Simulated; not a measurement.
Molecule: CH₃Si (charge 0, doublet). It need not be the lowest isomer of its formula. 
Coordinates optimised at B3LYP-D3(BJ)/def2-TZVP:
```xyz
5

C     -1.1588    -0.2310    -0.0465
Si     0.4752     0.0947     0.0191
H     -2.2080    -0.4401    -0.0887
H      1.4943    -0.9666     0.1040
H      1.0136     1.4665    -0.0033
```
Charge 0, spin multiplicity 2.

Quantity: vertical electron affinity (to the singlet state of charge -1; a negative value means that the extra electron is unbound and the number depends on the basis; each state is the SCF solution reached for its spin; the UHF <S^2> is 1.14 for the doublet (pure: 0.75); for the singlet the Hartree-Fock reference is unstable and T1 is 0.022; for the doublet T1 is 0.059), in eV. Correlated levels leave the core frozen unless marked. Open shells are spin-unrestricted. Spin-orbit coupling is left out. Non-relativistic. Anions need diffuse functions: aug- sets have them; def2-D sets add few. CBS marks a two-point X^-3 extrapolation of the correlation energy; Hartree-Fock from the larger set. The bracket is a focal-point correction in the basis named.

RI-MP2/CBS(aug-cc-pV(T+d)Z,aug-cc-pV(Q+d)Z)+[CCSD(T)-MP2]/aug-cc-pV(T+d)Z gives 1.01 eV.

Question: Another calculation gave 0.85 eV. Which level was it?
(A) BHLYP/def2-TZVPD
(B) PBE/def2-TZVPD
(C) SVWN5/def2-TZVPD
(D) wB97X-V/def2-TZVPD

Answer: B, PBE/def2-TZVPD. The others give 0.72 (wB97X-V), 0.49 (BHLYP), 1.12 (SVWN5) eV.
